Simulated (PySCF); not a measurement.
PySCF input (BP86/def2-SVP):

```python
from pyscf import gto, dft

mol = gto.M(
    atom='''
    C    -1.73210000   -0.03807900    0.20717400
    C    -0.41943800   -0.00922100    0.05016800
    Cl    0.55798300   -1.43856200    0.04393500
    Cl    0.46903200    1.46114000   -0.16677500
    H    -2.30348900    0.87811500    0.20466800
    H    -2.24654600   -0.97814600    0.33955500
    ''',
    basis='def2-svp',
    charge=0,
    spin=0,
    verbose=4,
)

mf = dft.RKS(mol, xc='bp86')
mf.grids.level = 3
mf.conv_tol = 1e-9
mf.max_cycle = 100
mf.max_memory = 1500
mf.kernel()
if not mf.converged:
    mf = mf.newton()
    mf.kernel(mf.make_rdm1())
mf.dip_moment()
```

From the output:

```
[INPUT]  2 C     -0.419438000000  -0.009221000000   0.050168000000 AA   -0.792622946235  -0.017425164595   0.094803780217 Bohr   0.0
[INPUT]  3 Cl     0.557983000000  -1.438562000000   0.043935000000 AA    1.054435052163  -2.718488193207   0.083025117283 Bohr   0.0
[INPUT]  4 Cl     0.469032000000   1.461140000000  -0.166775000000 AA    0.886342023657   2.761154429647  -0.315159074424 Bohr   0.0
[INPUT]  5 H     -2.303489000000   0.878115000000   0.204668000000 AA   -4.352963340948   1.659396855872   0.386766466462 Bohr   0.0
[INPUT]  6 H     -2.246546000000  -0.978146000000   0.339555000000 AA   -4.245356666237  -1.848428049839   0.641665954227 Bohr   0.0

nuclear repulsion = 189.852624075754
number of shells = 34
number of NR pGTOs = 134
number of NR cGTOs = 74
basis = def2-svp
ecp = {}

******** <class 'pyscf.dft.rks.RKS'> ********
method = RKS
initial guess = minao
damping factor = 0
level_shift factor = 0
DIIS = <class 'pyscf.scf.diis.CDIIS'>
diis_start_cycle = 1
diis_space = 8
diis_damp = 0
SCF conv_tol = 1e-09
SCF conv_tol_grad = None
SCF max_cycles = 100
direct_scf = True
direct_scf_tol = 1e-13
XC library pyscf.dft.libxc version 7.1.2
    S. Lehtola, C. Steigemann, M. J. T. Oliveira, and M. A. L. Marques,  SoftwareX 7, 1–5 (2018)
XC functionals = bp86
    A. D. Becke,  Phys. Rev. A 38, 3098 (1988)
    J. P. Perdew,  Phys. Rev. B 33, 8822 (1986)
    J. P. Perdew,  Phys. Rev. B 34, 7406–7406 (1986)
radial grids:
    Treutler-Ahlrichs [JCP 102, 346 (1995); DOI:10.1063/1.469408] (M4) radial grids

becke partition: Becke, JCP 88, 2547 (1988); DOI:10.1063/1.454033
pruning grids: <function nwchem_prune>
grids dens level: 3
symmetrized grids: False
atomic radii adjust function: <function treutler_atomic_radii_adjust>
small_rho_cutoff = 0
Set gradient conv threshold to 3.16228e-05
Initial guess from minao.
tot grids = 85616
init E= -997.854568682013
  HOMO = -0.286272068641446  LUMO = -0.0850813378900037  gap/eV = 5.47468
cycle= 1 E= -997.479594612569  delta_E= 0.375  |g|= 0.41  |ddm|= 2.81
  HOMO = -0.213143929862682  LUMO = -0.0390792547612939  gap/eV = 4.73654
cycle= 2 E= -997.31999210628  delta_E= 0.16  |g|= 0.858  |ddm|= 1.15
  HOMO = -0.220760866892635  LUMO = -0.0369781737199317  gap/eV = 5.00098
cycle= 3 E= -997.516026810569  delta_E= -0.196  |g|= 0.145  |ddm|= 0.94
  HOMO = -0.234380129521099  LUMO = -0.0506558631683145  gap/eV = 4.99939
cycle= 4 E= -997.522310373248  delta_E= -0.00628  |g|= 0.0148  |ddm|= 0.19
  HOMO = -0.232317304245875  LUMO = -0.0481288140682299  gap/eV = 5.01202
cycle= 5 E= -997.522304150827  delta_E= 6.22e-06  |g|= 0.0149  |ddm|= 0.036
  HOMO = -0.233091220482846  LUMO = -0.0494331628920426  gap/eV = 4.99759
cycle= 6 E= -997.522370157878  delta_E= -6.6e-05  |g|= 0.00137  |ddm|= 0.0212
  HOMO = -0.233036647529817  LUMO = -0.0493344775898064  gap/eV = 4.99879
cycle= 7 E= -997.522370818189  delta_E= -6.6e-07  |g|= 0.000252  |ddm|= 0.00219
  HOMO = -0.233034593449104  LUMO = -0.0493384699333728  gap/eV = 4.99863
cycle= 8 E= -997.522370837885  delta_E= -1.97e-08  |g|= 4.91e-05  |ddm|= 0.000426
  HOMO = -0.233036773865887  LUMO = -0.0493425327353689  gap/eV = 4.99857
cycle= 9 E= -997.522370835039  delta_E= 2.85e-09  |g|= 1.15e-05  |ddm|= 0.000115
  HOMO = -0.233036398718648  LUMO = -0.0493418392889491  gap/eV = 4.99858
cycle= 10 E= -997.52237083508  delta_E= -4.07e-11  |g|= 2.72e-06  |ddm|= 1.64e-05
  HOMO = -0.233036144050342  LUMO = -0.0493415036831322  gap/eV = 4.99859
Extra cycle  E= -997.522370835075  delta_E= 4.09e-12  |g|= 5.39e-06  |ddm|= 1.21e-05
converged SCF energy = -997.522370835075
Dipole moment(X, Y, Z, Debye): -1.06903, -0.02351,  0.12787
```

The geometry given is a B3LYP-D3(BJ)/def2-TZVP minimum.
